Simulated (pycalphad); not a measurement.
# Phase fractions of Al-1.01Cu (at.%)

Source of the numbers: pycalphad with the COST 507 light-alloy database (1999); pressure 1 atm. The data set is of 1999 and partly superseded. Phase fractions are per mole of atoms. Diffusion is slow at the low end, where real alloys seldom reach equilibrium.

| T (K) | liquid | fcc | ALCU_THETA |
|---|---|---|---|
| 940 | 1.000 | - | - |
| 900 | 0.090 | 0.910 | - |
| 860 | - | 1.000 | - |
| 720 | - | 1.000 | trace |
| 680 | - | 0.990 | 0.010 |
| 640 | - | 0.983 | 0.017 |
| 600 | - | 0.978 | 0.022 |
| 560 | - | 0.975 | 0.025 |
| 520 | - | 0.972 | 0.028 |
| 480 | - | 0.971 | 0.029 |
| 440 | - | 0.970 | 0.030 |
| 400 | - | 0.970 | 0.030 |

Database names, with the compositions (at.%) that they take in these runs: ALCU_THETA: Al 67 Cu 33.
